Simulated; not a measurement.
# Offsets and T(E) for BeTe/ZnS, part 4 of 5

Wanted: offsets, T(E) and decay with thickness for BeTe/ZnS. The lead is BeTe zinc blende(111) and the layer set into it ZnS zinc blende(111), on a common net of side 3.854 Å (-3.7 % and +0.0 % against typed lattice constants near PBE's). Layer spacings come from each crystal relaxed along the normal on that net, and the joins take bond lengths estimated from both crystals. The first steps treat the bulk crystals alone. r2SCAN has lattice constants of its own, so the true strain differs.

r2SCAN DFT, plane waves, PAW files (the session's first sound run).

So far, slowest decay in the lead, at its filling level (Å⁻¹): step 6 (transmission through the layer, stack BeTe 12 / ZnS 2 …) 0.159.

## (8) T(E) of the stack, stack BeTe 12 / ZnS 6, barrier thickness 9.62 Å

Level of this step: r2SCAN DFT, plane waves, PAW files; ballistic transmission by layer matching, the first crystal as both leads.

System of this step: BeTe (12) / ZnS (6). The cell holds 18 atoms: 6 Te, 6 Be, 3 S and 3 Zn. Cell: a = 3.854 Å, b = 3.854 Å, c = 29.147 Å, α = 90.0°, β = 90.0°, γ = 120.0°. Regions: 0: BeTe, 12 atoms (6 Te and 6 Be); 1: ZnS, 6 atoms (3 S and 3 Zn). The structure's axis is c.

A thicker layer on the same net, with the same lead.

input.yaml reads:

```yaml
crystal:
  lattice:
    - [3.854, 0.0, 0.0]
    - [-1.927, 3.3376619062, 0.0]
    - [0.0, 0.0, 29.1474238371]
  atoms:
    - { symbol: Te, position: [0.0, 0.0, 0.0] }
    - { symbol: Be, position: [0.3333333333, 0.6666666667, 0.0298449103] }
    - { symbol: Te, position: [0.3333333333, 0.6666666667, 0.1136697438] }
    - { symbol: Be, position: [0.6666666667, 0.3333333333, 0.1435146541] }
    - { symbol: Te, position: [0.6666666667, 0.3333333333, 0.2273394876] }
    - { symbol: Be, position: [0.0, 0.0, 0.2571843979] }
    - { symbol: Te, position: [0.0, 0.0, 0.3410092313] }
    - { symbol: Be, position: [0.3333333333, 0.6666666667, 0.3708541417] }
    - { symbol: Te, position: [0.3333333333, 0.6666666667, 0.4546789751] }
    - { symbol: Be, position: [0.6666666667, 0.3333333333, 0.4845238855] }
    - { symbol: Te, position: [0.6666666667, 0.3333333333, 0.5683487189] }
    - { symbol: Be, position: [0.0, 0.0, 0.5981936292] }
    - { symbol: S, position: [0.0, 0.0, 0.6700812711] }
    - { symbol: Zn, position: [0.3333333333, 0.6666666667, 0.6958827404] }
    - { symbol: S, position: [0.3333333333, 0.6666666667, 0.7760751169] }
    - { symbol: Zn, position: [0.6666666667, 0.3333333333, 0.8018765862] }
    - { symbol: S, position: [0.6666666667, 0.3333333333, 0.8820689627] }
    - { symbol: Zn, position: [0.0, 0.0, 0.907870432] }
kpoints:
  mp_grid: { grid: [8, 8, 1] }
scf:
  occupations: { method: fixed }
  max_iter: 120
hamiltonian:
  xc: r2scan
output:
  eigenvalues: true
  transmission:
    leads: [[5, 7]]
    kpoints: [[0.0, 0.0], [0.0, 0.5]]
    e_range: [-1.5, 4.0]
    de: 0.07
  write_potential: true
  write_density: true
  volumetric_format: npy
```

Launch:

```
> dft run input.yaml --threads 4 --pin off --max-ram 10240MiB --backend cpu --events-out ev --progress --plain --runs-dir out
```

Numbers of over 12 decimals in the logs are rounded to 6 here.

Output:

```text
[...]
Crystal: 18 atoms, lattice volume = 374.933 Å³
Basis set: ecut = 500 eV, 9389 PW (Γ), exchange–correlation on 120×120×864 points (64 copies of the dense FFT grid, shifted against one another)
Bands: 99, of which v1, the nominal top of the filled ones, is band 81 counted from 1 (80 counted from 0)
Symmetry: 6 space group operations
[...]
k-points: 10 of 64 (time reversal used)
[...]
k-point 9: bands = [... 77 lower, 5.0428, 5.3144, 5.4099, 5.4559, 10.4010, 10.9589, 11.0626, 11.1682, ... 14 higher]
--- Transmission ---
  basis      : 139 plane waves across, 40 finite elements along
  points     : 2, as listed
[...]
channels       : 0.000000e0 a spin
[...]
slowest decay  : 0.1535 /Å at (0.0000, 0.0000)
  junction   : crystal 0 to crystal 0, 11.60 to 37.43 Å
    transmission   : 0.000000e0 a spin
[...]
[key lines of the parts left out:]
SCF converged after 9 iterations
Free energy (F): -55234.653191 eV
Fermi energy:    7.662437 eV
```

Run time: 30 s. Hardware: 4 threads of Arm Neoverse V2, shared host; peak memory 1.9 GiB.

At the listed wavevectors the lead's channels close after +0.04 eV and open again at +2.07 eV (grid energies). At +2.27 eV, 0.2 eV over the upper of these grid energies, the mean transmission is 0.35, and at -0.16 eV it is 1.5e-4. In the worse lead the potential repeats within 39 meV, which the program flags as too much for a lead, so a field runs through the lead, as a polar stacking gives, or the lead is short.

## (9) Transmission through the layer, stack BeTe 12 / ZnS 8, barrier thickness 12.71 Å

System of this step: BeTe (12) / ZnS (8). The cell holds 20 atoms: 6 Te, 6 Be, 4 S and 4 Zn. Cell: a = 3.854 Å, b = 3.854 Å, c = 32.314 Å, α = 93.4°, β = 86.6°, γ = 120.0°. Regions: 0: BeTe, 12 atoms (6 Te and 6 Be); 1: ZnS, 8 atoms (4 S and 4 Zn). The structure's axis is c.

A thicker layer on the same net, with the same lead.

input.yaml reads:

```yaml
crystal:
  lattice:
    - [3.854, 0.0, 0.0]
    - [-1.927, 3.3376619062, 0.0]
    - [1.927, -1.1125539687, 32.2368713839]
  atoms:
    - { symbol: Te, position: [0.0, 0.0, 0.0] }
    - { symbol: Be, position: [0.3243384339, 0.6756615661, 0.0269846984] }
    - { symbol: Te, position: [0.2990746304, 0.7009253696, 0.1027761088] }
    - { symbol: Be, position: [0.6234130643, 0.3765869357, 0.1297608071] }
    - { symbol: Te, position: [0.5981492608, 0.4018507392, 0.2055522175] }
    - { symbol: Be, position: [-0.0775123053, 0.0775123053, 0.2325369159] }
    - { symbol: Te, position: [-0.1027761088, 0.1027761088, 0.3083283263] }
    - { symbol: Be, position: [0.2215623251, 0.7784376749, 0.3353130247] }
    - { symbol: Te, position: [0.1962985217, 0.8037014783, 0.411104435] }
    - { symbol: Be, position: [0.5206369555, 0.4793630445, 0.4380891334] }
    - { symbol: Te, position: [0.4953731521, 0.5046268479, 0.5138805438] }
    - { symbol: Be, position: [-0.1802884141, 0.1802884141, 0.5408652422] }
    - { symbol: S, position: [-0.2019544906, 0.2019544906, 0.6058634717] }
    - { symbol: Zn, position: [0.1236025881, 0.8763974119, 0.6291922357] }
    - { symbol: S, position: [0.0994335638, 0.9005664362, 0.7016993086] }
    - { symbol: Zn, position: [0.4249906425, 0.5750093575, 0.7250280725] }
    - { symbol: S, position: [0.4008216182, 0.5991783818, 0.7975351455] }
    - { symbol: Zn, position: [-0.2736213031, 0.2736213031, 0.8208639094] }
    - { symbol: S, position: [-0.2977903274, 0.2977903274, 0.8933709823] }
    - { symbol: Zn, position: [0.0277667513, 0.9722332487, 0.9166997462] }
kpoints:
  mp_grid: { grid: [8, 8, 1] }
scf:
  occupations: { method: fixed }
  max_iter: 120
hamiltonian:
  xc: r2scan
output:
  eigenvalues: true
  dos: { projected: true, e_range: [-5, 7], de: 0.05 }
  transmission:
    leads: [[5, 7]]
    kpoints: [[0.0, 0.0], [0.0, 0.5]]
    e_range: [-1.5, 4.0]
    de: 0.07
  write_potential: true
  write_density: true
  volumetric_format: npy
checkpoint:
  write: b8.run
  compress: false
  write_wavefunctions: false
```

Output:

```text
[...]
Crystal: 20 atoms, lattice volume = 414.674 Å³
Basis set: ecut = 500 eV, 10407 PW (Γ), exchange–correlation on 120×120×960 points (64 copies of the dense FFT grid, shifted against one another)
Bands: 110, of which v1, the nominal top of the filled ones, is band 90 counted from 1 (89 counted from 0)
Symmetry: 2 space group operations
k-points: 21 of 64 (time reversal used)
[...]
k-point 20: bands = [... 86 lower, 5.6533, 5.8713, 5.9470, 6.1764, 9.6864, 10.0351, 10.0814, 10.1636, ... 16 higher]
--- Transmission ---
  basis      : 139 plane waves across, 44 finite elements along
  points     : 2, as listed
[...]
channels       : 0.000000e0 a spin
[...]
slowest decay  : 0.1513 /Å at (0.0000, 0.0000)
  junction   : crystal 0 to crystal 0, 11.60 to 40.52 Å
    transmission   : 0.000000e0 a spin
[...]
[key lines of the parts left out:]
SCF converged after 9 iterations
Free energy (F): -59468.098723 eV
Fermi energy:    7.587880 eV
```

Wall time 68 s (4 threads); peak memory 2.6 GiB.

At the listed wavevectors the lead's channels close after +0.04 eV and open again at +2.07 eV (grid energies). At +2.27 eV, 0.2 eV over the upper of these grid energies, the mean transmission is 0.29, and at -0.16 eV it is 5.4e-6. In the worse lead the potential repeats within 41 meV, which the program flags as too much for a lead, so a field runs through the lead, as a polar stacking gives, or the lead is short.

## (10) Comparing the runs

Times are for 4 threads of Arm Neoverse V2, shared host. The series side by side:

| no. | barrier thickness (Å) | potential step in the lower lead (meV) | time | memory (GiB) |
| --- | --- | --- | --- | --- |
| 1 | 3.44 | 29.5 | 32 s | 1.7 |
| 2 | 6.53 | 36 | 45 s | 1.9 |
| 3 | 9.62 | 38.9 | 30 s | 1.9 |
| 4 | 12.71 | 40.9 | 68 s | 2.6 |

The runs together. The transmission, mean over the listed wavevectors by energy, zero at the highest filled level on the SCF mesh:

| energy (eV) | 3.44 | 6.53 | 9.62 | 12.71 |
| --- | --- | --- | --- | --- |
| -1.5000 | 0.513 | 0.336 | 0.258 | 0.210 |
| -1.2200 | 0.397 | 0.283 | 0.185 | 0.115 |
| -1.0100 | 0.385 | 0.232 | 0.127 | 0.0647 |
| -0.7300 | 0.372 | 0.135 | 0.0550 | 0.0222 |
| -0.5200 | 0.225 | 0.0380 | 0.0112 | 0.00388 |
| -0.2400 | 0.142 | 0.00559 | 2.1e-4 | 7.9e-6 |
| -0.0300 | 0.0607 | 0.00196 | 6.3e-5 | 2.0e-6 |
| 0.2500 | 0 | 0 | 0 | 0 |
| 0.5300 | 0 | 0 | 0 | 0 |
| 0.7400 | 0 | 0 | 0 | 0 |
| 1.0200 | 0 | 0 | 0 | 0 |
| 1.2300 | 0 | 0 | 0 | 0 |
| 1.5100 | 0 | 0 | 0 | 0 |
| 1.7200 | 0 | 0 | 0 | 0 |
| 2.0000 | 0 | 0 | 0 | 0 |
| 2.2800 | 0.464 | 0.415 | 0.365 | 0.312 |
| 2.4200 | 0.479 | 0.491 | 0.489 | 0.490 |
| 2.4900 | 0.450 | 0.468 | 0.410 | 0.425 |
| 2.7700 | 0.273 | 0.136 | 0.389 | 0.445 |
| 2.9800 | 0.539 | 0.333 | 0.278 | 0.510 |
| 3.2600 | 0.500 | 0.581 | 0.387 | 0.327 |
| 3.4700 | 0.845 | 0.753 | 0.482 | 0.548 |
| 3.7500 | 0.929 | 0.859 | 0.586 | 0.652 |
| 3.8200 | 0.910 | 0.862 | 0.592 | 0.656 |

## (11) Aligning the bands

This step: Band offsets by the line-up of averaged potentials, r2SCAN DFT, plane waves, PAW files.

The middles of both crystals in the thickest stack are taken as bulk-like. The averaged potential there ties each bulk run's band edges to one scale.

align.yaml reads:

```yaml
offset:
  left: { bulk: { run: BeTe.run }, window: [5.682, 12.192], period: 3.3132 }
  right: { bulk: { run: ZnS.run }, window: [22.994, 27.229], period: 3.0894 }
  interface: { run: b8.run, axis: 3 }
```

Launch:

```
> dft align-bands align.yaml -- --threads 4 --pin off
```

Output:

```text
valence offset -1.456 eV, conduction offset -0.861 eV (right less left)
  left: levels by r2scan on the potential of r2scan; from 5.68 to 12.19 Å its average varies by 0.0744 eV and climbs by +0.0744; the bulk's density to 0.00 %
  right: levels by r2scan on the potential of r2scan; from 22.99 to 27.23 Å its average varies by 0.0282 eV and climbs by -0.0282; the bulk's density to 0.00 %
  line-up -2.1563 eV
  of the cell's run: the potential's macroscopic average varies by 0.0744 eV from 5.682 to 12.192 Å, more than 0.03 eV: the crystal is too thin there to have an interior, or the window reaches out of it, or the period is not the layers'
```

Elapsed: 0.07 s, on 4 threads.

This step gave:

```
valence-band offset                            : -1.456 eV
conduction-band offset                         : -0.8606 eV
line-up of the mean potentials                 : -2.156 eV
climb of the potential across the left window  : 0.07437 eV
climb of the potential across the right window : -0.02821 eV
```

The valence offset is -1.46 eV. The program warns that the averaged potential varies by up to 0.074 eV inside a window, over its limit of 0.03 eV, so these middles are not quite bulk-like. The climbs have opposite signs, a built-in field, so the offset depends on where the windows lie. By hand: the valence edge lies +1.415 eV from the mean potential in the first crystal and +2.115 eV in the second, and the means differ by -2.156 eV across the join, so the offset is (+2.115) − (+1.415) + (-2.156) = -1.456 eV.

## (12) The alignment as a diagram

This step: Band alignment, r2SCAN DFT, plane waves, PAW files.

No new run: the edges on one scale.

Band alignment, in eV, zero at the valence edge of the left side:

|  | conduction bottom | valence top |
| --- | --- | --- |
| BeTe (r2SCAN) | 1.97 | 0.00 |
| ZnS (r2SCAN) | 1.11 | -1.46 |

## (13) Relaxation

This step: r2SCAN DFT, plane waves, PAW files.

The stack is relaxed at a fixed cell, since the spacings at the joins were only estimated. The total length stays as laid. The atoms in the middle of the lead are held.

input.yaml, as its differences from that of step 9:

```diff
@@ -33,16 +33,7 @@
   xc: r2scan
+relax:
+  f_tol: 0.03
+  max_steps: 40
+  constraints: [{ sites: [2, 3, 4, 5, 6, 7, 8, 9] }]
 output:
-  eigenvalues: true
-  dos: { projected: true, e_range: [-5, 7], de: 0.05 }
-  transmission:
-    leads: [[5, 7]]
-    kpoints: [[0.0, 0.0], [0.0, 0.5]]
-    e_range: [-1.5, 4.0]
-    de: 0.07
-  write_potential: true
-  write_density: true
-  volumetric_format: npy
-checkpoint:
-  write: b8.run
-  compress: false
-  write_wavefunctions: false
+  forces: true
```

Launch:

```
> dft run input.yaml --threads 4 --pin off --max-ram 10240MiB --backend cpu --events-out ev --progress --plain --runs-dir out
```

Output:

```text
[...]
Crystal: 20 atoms, lattice volume = 414.674 Å³
Basis set: ecut = 500 eV, 10407 PW (Γ), exchange–correlation on 120×120×960 points (64 copies of the dense FFT grid, shifted against one another)
Bands: 110, of which v1, the nominal top of the filled ones, is band 90 counted from 1 (89 counted from 0)
Symmetry: 2 space group operations
k-points: 21 of 64 (time reversal used)
[...]
SCF iter   1: F=—  HF=-59467.905089 eV  |F-HF|=—  |Δ(HF+E_count)|=         —  Δρ=9.87e-3  dr2=3.24e-1  dr2_τ=1.45e-1  ethr=1.77e-3  ⟨swp⟩=5.6  Hψ=7866  notcnv=0  defer=364
[...]
SCF iter   6: F=-59468.098712 eV  HF=-59468.098722 eV  |F-HF|=1.06e-5  |Δ(HF+E_count)|=   6.84e-5  Δρ=6.43e-5  dr2=1.72e-5  dr2_τ=3.92e-7  ethr=1.25e-8  ⟨swp⟩=3.2  Hψ=8826  notcnv=0
SCF 1 converged in 6 iterations: F = -59468.098712 eV  dr2 = 1.72e-5
[...]
relax step   1: F+E_penalty+E_count = -59468.09871160 eV  Δ(F+E_penalty+E_count) = +0.000e0 eV  max|allowed force component| = 1.923e-1 eV/Å  Δτ_max = 0.0000 Å  (6 SCF iters, dr2 threshold 2.25e-5 eV, accepted)
[...]
SCF iter   7: F=-59468.100140 eV  HF=-59468.100140 eV  |F-HF|=3.72e-8  |Δ(HF+E_count)|=   2.00e-6  Δρ=6.60e-6  dr2=2.22e-7  dr2_τ=8.37e-9  ethr=1.28e-9  ⟨swp⟩=4.5  Hψ=7519  notcnv=0
SCF 2 converged in 7 iterations: F = -59468.100140 eV  dr2 = 2.22e-7
relax step   2: F+E_penalty+E_count = -59468.10014025 eV  Δ(F+E_penalty+E_count) = -1.429e-3 eV  max|allowed force component| = 1.891e-1 eV/Å  Δτ_max = 0.0566 Å  (7 SCF iters, dr2 threshold 2.31e-6 eV, accepted)
SCF iter   1: F=—  HF=-59468.090409 eV  |F-HF|=—  |Δ(HF+E_count)|=         —  Δρ=1.64e-3  dr2=6.29e-3  dr2_τ=1.73e-2  ethr=4.01e-5  ⟨swp⟩=6.0  Hψ=4767  notcnv=0  defer=378
[...]
SCF iter   6: F=-59468.104874 eV  HF=-59468.104874 eV  |F-HF|=1.99e-7  |Δ(HF+E_count)|=   1.48e-6  Δρ=1.01e-5  dr2=5.03e-7  dr2_τ=7.03e-9  ethr=1.24e-9  ⟨swp⟩=5.0  Hψ=8057  notcnv=0
SCF 3 converged in 6 iterations: F = -59468.104874 eV  dr2 = 5.03e-7
relax step   3: F+E_penalty+E_count = -59468.10487432 eV  Δ(F+E_penalty+E_count) = -4.734e-3 eV  max|allowed force component| = 1.465e-2 eV/Å  Δτ_max = 0.0224 Å  (6 SCF iters, dr2 threshold 2.24e-6 eV, accepted)
[...]
SCF iter   3: F=-59468.104874 eV  HF=-59468.104874 eV  |F-HF|=8.94e-8  |Δ(HF+E_count)|=   1.78e-7  Δρ=4.66e-6  dr2=5.50e-8  dr2_τ=7.30e-10  ethr=5.56e-11  ⟨swp⟩=5.0  Hψ=7682  notcnv=0
SCF 4 converged in 3 iterations: F = -59468.104874 eV  dr2 = 5.50e-8
relax step   4: F+E_penalty+E_count = -59468.10487438 eV  Δ(F+E_penalty+E_count) = -6.720e-8 eV  max|allowed force component| = 1.476e-2 eV/Å  Δτ_max = 0.0000 Å  (3 SCF iters, accepted)
[...]
SCF iter   2: F=-59468.104874 eV  HF=-59468.104874 eV  |F-HF|=1.16e-8  |Δ(HF+E_count)|=   2.07e-8  Δρ=1.89e-6  dr2=1.25e-8  dr2_τ=3.95e-10  ethr=3.04e-11  ⟨swp⟩=5.0  Hψ=6848  notcnv=0
SCF 5 converged in 2 iterations: F = -59468.104874 eV  dr2 = 1.25e-8
SCF converged after 2 iterations
Free energy (F): -59468.104874 eV
[...]
Internal energy: -59468.104874 eV  (E = F + TS)
E sigma→0 (E₀):  -59468.104874 eV
Fermi energy:    7.602906 eV
[...]
--- Forces (eV/Å), atoms counted from 1 ---
  atom   1  Te     0.00000038    -0.00000022     0.00561852
  atom   2  Be    -0.00000070     0.00000041     0.00797651
  atom   3  Te     0.00000038    -0.00000022    -0.02305184
  atom   4  Be    -0.00000172     0.00000099     0.02160197
  atom   5  Te     0.00001368    -0.00000790    -0.02295979
  atom   6  Be    -0.00000696     0.00000402     0.02258667
  atom   7  Te    -0.00000697     0.00000402    -0.02231879
  atom   8  Be     0.00000035    -0.00000020     0.02359433
  atom   9  Te    -0.00000264     0.00000152    -0.02408045
  atom  10  Be     0.00000308    -0.00000178     0.01615731
  atom  11  Te    -0.00000129     0.00000075     0.00239837
  atom  12  Be     0.00000106    -0.00000061     0.01420141
  atom  13  S     -0.00000243     0.00000140    -0.01475002
  atom  14  Zn     0.00000115    -0.00000067     0.00142601
  atom  15  S      0.00000030    -0.00000017    -0.00100399
  atom  16  Zn     0.00000159    -0.00000092     0.00366522
  atom  17  S      0.00000188    -0.00000109    -0.00121990
  atom  18  Zn    -0.00000156     0.00000090     0.00149516
  atom  19  S      0.00000276    -0.00000159    -0.01315431
  atom  20  Zn    -0.00000314     0.00000181     0.00176113
  max |Σ_I F_I| component: 5.65e-5 eV/Å
--- Relaxed structure (4 steps of the walk, 4 accepted, 0 SCFs on fresh bases) ---
  F+E_penalty+E_count = -59468.10487438 eV   max|allowed force component| = 1.476e-2 eV/Å
  atoms:
    - { symbol: Te, position: [5.906835568465689e-6, -5.906835568454265e-6, -1.7099495294762787e-5] }
    - { symbol: Be, position: [0.324350, 0.675650, 0.026952] }
    - { symbol: Te, position: [0.299075, 0.7009253696, 0.102776] }
    - { symbol: Be, position: [0.623413, 0.376587, 0.129761] }
    - { symbol: Te, position: [0.598149, 0.401851, 0.205552] }
    - { symbol: Be, position: [-0.077512, 0.077512, 0.232537] }
    - { symbol: Te, position: [-0.102776, 0.102776, 0.3083283263] }
    - { symbol: Be, position: [0.2215623251, 0.7784376749, 0.335313] }
    - { symbol: Te, position: [0.196299, 0.803701, 0.411104] }
    - { symbol: Be, position: [0.520637, 0.479363, 0.438089] }
    - { symbol: Te, position: [0.495421, 0.504579, 0.513740] }
    - { symbol: Be, position: [-0.180522, 0.180522, 0.541567] }
    - { symbol: S, position: [-0.202169, 0.202169, 0.606510] }
    - { symbol: Zn, position: [0.123378, 0.876622, 0.629870] }
    - { symbol: S, position: [0.099194, 0.900806, 0.702423] }
    - { symbol: Zn, position: [0.424720, 0.575280, 0.725843] }
    - { symbol: S, position: [0.400534, 0.599466, 0.798400] }
    - { symbol: Zn, position: [-0.273937, 0.273937, 0.821815] }
    - { symbol: S, position: [-0.298133, 0.298133, 0.894401] }
    - { symbol: Zn, position: [0.027330, 0.972670, 0.918012] }
```

The job ended after 2.2 min (4 threads; peak memory 2.5 GiB).

Step by step:

| step | energy less that of the first step (eV) | largest force component (eV/Å) |
| --- | --- | --- |
| 1 | 0.0000 | 0.1923 |
| 2 | -0.0014 | 0.1891 |
| 3 | -0.0062 | 0.0147 |
| 4 | -0.0062 | 0.0148 |

The atoms that moved most (Å):

| atom | dx | dy | dz | length |
| --- | --- | --- | --- | --- |
| Zn20 | 0.000 | 0.000 | 0.042 | 0.042 |
| S19 | 0.000 | 0.000 | 0.033 | 0.033 |
| Zn18 | 0.000 | 0.000 | 0.031 | 0.031 |
| S17 | 0.000 | 0.000 | 0.028 | 0.028 |
| Zn16 | 0.000 | 0.000 | 0.026 | 0.026 |
| S15 | 0.000 | 0.000 | 0.023 | 0.023 |
| Be12 | 0.000 | 0.000 | 0.023 | 0.023 |
| Zn14 | 0.000 | 0.000 | 0.022 | 0.022 |

This step gave:

| Quantity | Value |
| --- | --- |
| free energy | -59468.1049 eV |
| Fermi energy | 7.603 eV |

The largest force component on a free atom ends at 0.015 eV/Å.

(Part 4 of 5 ends here.)

[Logs are printed without paths, hosts, clocks, repeated set-up lines and the standing remarks that a program may print on its own settings, such as how far it seeks lower states.]

[Hosts, paths, dates, database ids (printed as entryN), source tags and the programs' standing remarks are cut or masked in the printed files.]
